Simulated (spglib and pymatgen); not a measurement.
Space group Pnma (No. 62); a = 7.579 Å, b = 4.642 Å, c = 8.046 Å, α = β = γ = 90.00°

| atom | site | symmetry | x | y | z |
|---|---|---|---|---|---|
| La | 4c | .m. | 0.0166 | 0.2500 | 0.3067 |
| Sn | 4c | .m. | 0.1722 | 0.2500 | 0.9174 |
| Pt | 4c | .m. | 0.2083 | 0.7500 | 0.0926 |

All Pt atoms are moved by 0.15 Å along [110], the rest is kept.

What space group results, and how do the sites split?

Monoclinic, point group m (order 2, from 8), Pearson symbol mP12. Geometry alone; nothing is said of energy. Sites in one of the equivalent settings:

Space group Pc (No. 7); a = 4.642 Å, b = 8.046 Å, c = 7.579 Å, α = 90.00°, β = 90.00°, γ = 90.00°

```json
[
 {"atom": "La", "site": "2a", "symmetry": "1", "x": "0.2500", "y": "0.4433", "z": "0.0166"},
 {"atom": "La", "site": "2a", "symmetry": "1", "x": "0.7500", "y": "0.0567", "z": "0.9834"},
 {"atom": "Sn", "site": "2a", "symmetry": "1", "x": "0.7500", "y": "0.3326", "z": "0.3278"},
 {"atom": "Sn", "site": "2a", "symmetry": "1", "x": "0.2500", "y": "0.1674", "z": "0.6722"},
 {"atom": "Pt", "site": "2a", "symmetry": "1", "x": "0.7331", "y": "0.6574", "z": "0.1914"},
 {"atom": "Pt", "site": "2a", "symmetry": "1", "x": "0.2331", "y": "0.1574", "z": "0.2748"}
]
```

Structure: Materials Project mp-3076, relaxed with DFT. By spglib and pymatgen, symprec 0.01 Å.
